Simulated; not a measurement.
Process, species as SMILES: C=C1CC1 -> C=C1[CH]C1 + H atom (the C-H bond at the site shown breaks; other sites are not compared here)
Each molecule is optimised on its own at B3LYP-D3(BJ)/def2-TZVP. Markedly spin-contaminated UHF reference, which strains HF, MP2 and, less, CCSD(T): C=C1[CH]C1.

Quantity: bond dissociation energy (electronic energy difference), in kcal/mol. Cores are frozen in the correlated levels unless marked. UHF or UKS for open shells. No spin-orbit coupling. No relativistic terms. 

| level | program | bond dissociation energy (kcal/mol) |
|---|---|---|
| r2SCAN-D4/def2-TZVPD | unnamed code + dftd4 | 98.1 |
| B3LYP-D4/def2-TZVPD | unnamed code + dftd4 | 101.9 |
| B3LYP/def2-TZVPD | unnamed code | 101.3 |
| r2SCAN0-D4/def2-TZVPD | unnamed code + dftd4 | 98.7 |
| wB97M-V/def2-TZVPD | unnamed code | 104.9 |
| B2GP-PLYP-D4/def2-TZVPD | unnamed code + dftd4 | 103.7 |
| B2PLYP/def2-TZVPD | unnamed code | 102.7 |
| SCS-MP2/cc-pVTZ | unnamed code | 112.6 |
| CCSD/cc-pVTZ | unnamed code | 104.5 |
